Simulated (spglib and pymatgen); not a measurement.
## Sr3CaIrO6 in R-3c

```cif
data_Ca6Ir6O36Sr18
_chemical_formula_sum 'Sr18 Ca6 Ir6 O36'
_space_group_name_H-M_alt 'R-3c :H'
_space_group_IT_number 167
_space_group_name_Hall '-R 3 2"c'
_cell_length_a 9.83222
_cell_length_b 9.83222
_cell_length_c 11.57949
_cell_angle_alpha 90.000
_cell_angle_beta 90.000
_cell_angle_gamma 120.000
loop_
_atom_site_label
_atom_site_type_symbol
_atom_site_symmetry_multiplicity
_atom_site_Wyckoff_symbol
_atom_site_fract_x
_atom_site_fract_y
_atom_site_fract_z
_atom_site_occupancy
Sr1 Sr 18 e 0.36373 0.36373 0.75000 1
Ca1 Ca 6 a 0.00000 0.00000 0.25000 1
Ir1 Ir 6 b 0.00000 0.00000 0.00000 1
O1 O 36 f 0.18015 0.02413 0.10559 1
```

### Question
Decompose the zone-centre vibrations into irreducible representations and say which are IR or Raman active.

### Answer
Point group -3m, 22 atoms in the primitive cell, 66 modes. Γ = 4A1g + 6A2g + 10Eg + 5A1u + 7A2u + 12Eu. Acoustic: A2u + Eu. IR active: 6A2u + 11Eu. Raman active: 4A1g + 10Eg. Silent: 6A2g + 5A1u. (Labels as in phonopy's character tables, standard setting.)

Structure: Materials Project mp-559635, relaxed with DFT. By spglib and pymatgen, symprec 0.01 Å.
